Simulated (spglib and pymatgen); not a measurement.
# Lu4Ge6Ru7 in Im-3m

Space group Im-3m (No. 229); a = b = c = 8.2298 Å, α = β = γ = 90.00°

```
atom  site  symmetry       x       y       z
----  ----  --------  ------  ------  ------
Lu      8c      .-3m  0.2500  0.2500  0.2500
Ge     12e      4m.m  0.0000  0.0000  0.3142
Ru      2a      m-3m  0.0000  0.0000  0.0000
Ru     12d     -4m.2  0.0000  0.2500  0.5000
```

Expand the sites to the full conventional cell.

34 atoms, in fractional coordinates:

```csv
atom,x,y,z
Lu,0.2500,0.2500,0.2500
Lu,0.2500,0.2500,0.7500
Lu,0.2500,0.7500,0.2500
Lu,0.2500,0.7500,0.7500
Lu,0.7500,0.2500,0.2500
Lu,0.7500,0.2500,0.7500
Lu,0.7500,0.7500,0.2500
Lu,0.7500,0.7500,0.7500
Ge,0.0000,0.0000,0.3142
Ge,0.0000,0.0000,0.6858
Ge,0.0000,0.3142,0.0000
Ge,0.0000,0.6858,0.0000
Ge,0.1858,0.5000,0.5000
Ge,0.3142,0.0000,0.0000
Ge,0.5000,0.1858,0.5000
Ge,0.5000,0.5000,0.1858
Ge,0.5000,0.5000,0.8142
Ge,0.5000,0.8142,0.5000
Ge,0.6858,0.0000,0.0000
Ge,0.8142,0.5000,0.5000
Ru,0.0000,0.0000,0.0000
Ru,0.5000,0.5000,0.5000
Ru,0.0000,0.2500,0.5000
Ru,0.0000,0.5000,0.2500
Ru,0.0000,0.5000,0.7500
Ru,0.0000,0.7500,0.5000
Ru,0.2500,0.0000,0.5000
Ru,0.2500,0.5000,0.0000
Ru,0.5000,0.0000,0.2500
Ru,0.5000,0.0000,0.7500
Ru,0.5000,0.2500,0.0000
Ru,0.5000,0.7500,0.0000
Ru,0.7500,0.0000,0.5000
Ru,0.7500,0.5000,0.0000
```

Coordinates from mp-505680 of the Materials Project (computed, not measured). Analysis: spglib and pymatgen, 0.01 Å.
